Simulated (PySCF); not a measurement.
C4H4Cl2, SMILES ClC(=C)C(=C)Cl. Atoms are numbered in the order given.

```xyz
10

C      1.8187     0.4410     0.0000
C      0.4843     0.5564     0.0000
Cl    -0.2295     2.1635     0.0000
C     -0.4843    -0.5564     0.0000
C     -1.8187    -0.4410     0.0000
Cl     0.2295    -2.1635     0.0000
H      2.4550     1.3263     0.0000
H      2.2815    -0.5454     0.0000
H     -2.2815     0.5454     0.0000
H     -2.4550    -1.3263     0.0000
```
Charge 0, spin multiplicity 1.

The structure is a stationary point at B3LYP-D3(BJ)/def2-SVP. One conformer was computed; it need not be the lowest.

Calculation: PySCF with PBE/pcSseg-1.

GIAO shieldings, no solvent; atoms listed in one row are averaged. δ = σ(ref) − σ: ¹³C against TMS (σ = 182.0 ppm); ³⁵Cl against HCl (σ = 936.5 ppm); ¹H against TMS (σ = 31.49 ppm), references at their B3LYP-D3(BJ)/def2-TZVP geometries, non-relativistic (without spin–orbit terms, shifts of atoms bonded to Cl or Br come out too high).

Computed chemical shifts:
```
nucleus     atoms  count  δ (ppm)
-------  --------  -----  -------
¹³C        C2, C4      2    150.6
¹³C        C1, C5      2    124.3
³⁵Cl     Cl3, Cl6      2    275.0
¹H         H8, H9      2     6.50
¹H        H7, H10      2     5.97
```
